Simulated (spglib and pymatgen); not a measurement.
**Cs2LiCl3 in Cmcm**

Space group Cmcm (No. 63); a = 4.2738 Å, b = 23.4612 Å, c = 7.8897 Å, α = β = γ = 90.00°

| atom | site | symmetry | x | y | z |
|---|---|---|---|---|---|
| Cs | 4c | m2m | 0.0000 | 0.0030 | 0.2500 |
| Cs | 4c | m2m | 0.0000 | 0.1782 | 0.7500 |
| Li | 4c | m2m | 0.0000 | 0.6478 | 0.2500 |
| Cl | 4c | m2m | 0.0000 | 0.2019 | 0.2500 |
| Cl | 8f | m.. | 0.0000 | 0.5885 | 0.0022 |

List all atoms of the conventional cell.

24 atoms, in fractional coordinates:

```
atom       x       y       z
----  ------  ------  ------
Cs    0.0000  0.0030  0.2500
Cs    0.0000  0.9970  0.7500
Cs    0.5000  0.4970  0.7500
Cs    0.5000  0.5030  0.2500
Cs    0.0000  0.1782  0.7500
Cs    0.0000  0.8218  0.2500
Cs    0.5000  0.3218  0.2500
Cs    0.5000  0.6782  0.7500
Li    0.0000  0.3522  0.7500
Li    0.0000  0.6478  0.2500
Li    0.5000  0.1478  0.2500
Li    0.5000  0.8522  0.7500
Cl    0.0000  0.2019  0.2500
Cl    0.0000  0.7981  0.7500
Cl    0.5000  0.2981  0.7500
Cl    0.5000  0.7019  0.2500
Cl    0.0000  0.4115  0.5022
Cl    0.0000  0.4115  0.9978
Cl    0.0000  0.5885  0.0022
Cl    0.0000  0.5885  0.4978
Cl    0.5000  0.0885  0.0022
Cl    0.5000  0.0885  0.4978
Cl    0.5000  0.9115  0.5022
Cl    0.5000  0.9115  0.9978
```

The structure is the DFT-relaxed one (GGA, GGA+U or r2SCAN) of Materials Project entry mp-571390. By spglib and pymatgen, symprec 0.01 Å.
